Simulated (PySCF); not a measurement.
Gas-phase reaction: 5 CHF2 + C3H5 (allyl) = 2 C2HF5 + C4H8 (isobutene)

Computed with PySCF and rigid-rotor harmonic-oscillator thermochemistry at 1 bar. † marks an energy on the PBE0/def2-TZVP geometry and frequencies; other levels use their own. CCSD(T) freezes the core. 6-31G* has spherical d functions here. Open shells (unrestricted): CHF2 (multiplicity 2), C3H5 (allyl) (multiplicity 2); the rest are closed-shell singlets. B3LYP is the form with VWN-RPA correlation. CHF2: computed as isolated molecules; such fragments, hydroxides, amides, oligomers or adducts are transient or little studied in the gas. CCSD(T) isn't extrapolated to the basis-set limit. Warning, spin contamination: C3H5 (allyl) (CCSD(T)/def2-SVP†).

B3LYP/6-31G* gives ΔH°(298 K) = -1155 kJ.

Question: What do LDA/def2-TZVP†, PBE0/def2-QZVP†, CCSD(T)/def2-SVP† give?

Answer: LDA/def2-TZVP†: -1331 kJ; PBE0/def2-QZVP†: -1111 kJ; CCSD(T)/def2-SVP†: -1200 kJ. For scale, ΔH°(298 K) is -1155 kJ at this level, -1203 kJ at ωB97M-V/def2-TZVP†, and runs from -1331 to -821 kJ over the 19 levels computed († marks an energy on the PBE0/def2-TZVP geometry).
